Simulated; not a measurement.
Defect: interstitial H in beta Ga2O3 strained by +1.5 % along x and y, z held, charge state +1. All values below come from PBE, PAW (plane waves to 420 eV).

Settings of the input:

Input for a build of the program from before 0.2:
```yaml
basis:
  ecutwfc: 420
  ecutrho_ratio: 4
  xc_grid: 2
kpoints:
  mp_grid: { grid: [1, 1, 1] }
hamiltonian:
  xc: pbe
  dispersion: none
  pseudopotentials: { kind: paw }
total_charge: 1
scf:
  occupations: { method: fermi_dirac, width: 0.01 }
  n_bands: 562
  lower_state_search: "off"
neb:
  images: 5
  f_tol: 0.05
  max_iterations: 50
  parallel_images: "off"
  order_check: false
```

End of the output, shortened:

```
SCF 241 converged in 9 iterations: F = -222503.720340 eV  dr2 = 4.95e-8
SCF 242 converged in 9 iterations: F = -222504.023261 eV  dr2 = 1.30e-8
NEB iter  48: max|band force component| = 1.497e-1 eV/Å  barrier→ = 0.7516 eV  barrier← = 0.7516 eV  CI = image 3  Δτ_max = 0.0497 Å  (44 SCF iters)
SCF 243 converged in 7 iterations: F = -222503.884308 eV  dr2 = 4.87e-8
SCF 244 converged in 9 iterations: F = -222503.963348 eV  dr2 = 1.13e-8
SCF 245 converged in 9 iterations: F = -222503.448264 eV  dr2 = 1.89e-8
SCF 246 converged in 8 iterations: F = -222503.756253 eV  dr2 = 7.54e-8
SCF 247 converged in 7 iterations: F = -222504.036907 eV  dr2 = 8.90e-8
NEB iter  49: max|band force component| = 1.064e-1 eV/Å  barrier→ = 0.7024 eV  barrier← = 0.7024 eV  CI = image 3  Δτ_max = 0.0499 Å  (40 SCF iters)
SCF 248 converged in 9 iterations: F = -222503.896960 eV  dr2 = 1.85e-8
SCF 249 converged in 9 iterations: F = -222504.045134 eV  dr2 = 9.49e-8
SCF 250 converged in 9 iterations: F = -222503.587224 eV  dr2 = 7.90e-8
SCF 251 converged in 9 iterations: F = -222503.853518 eV  dr2 = 5.46e-8
SCF 252 converged in 9 iterations: F = -222504.069414 eV  dr2 = 1.73e-8
NEB iter  50: max|band force component| = 1.799e-1 eV/Å  barrier→ = 0.5635 eV  barrier← = 0.5635 eV  CI = image 3  Δτ_max = 0.0249 Å  (45 SCF iters)
Free energy (F): -222504.069414 eV
Harris-Foulkes:  -222504.069414 eV  (|F-HF|=1.75e-10)
Internal energy: -222504.069414 eV  (E = F + TS)
E sigma→0 (E₀):  -222504.069414 eV
Fermi energy:    8.104603 eV
  max |Σ_I F_I| component: 2.79e-5 eV/Å
  band table: 562 bands, the self-consistency loop's own, not solved further and not probed for missing levels
```

### Question
The run ended here. Did the program accept it as a result?

### Answer
No. It said: NEB band did not converge after 50 iterations: max|band force component| = 1.80e-1 eV/Å (threshold 5.0e-2); raise `neb.max_iterations` in a new run, which can start from the last band evaluated (`neb.initial_path`, with `crystal.atoms` and `neb.final_atoms` set to its first and last images), add images, or start from endpoints closer to local minima.
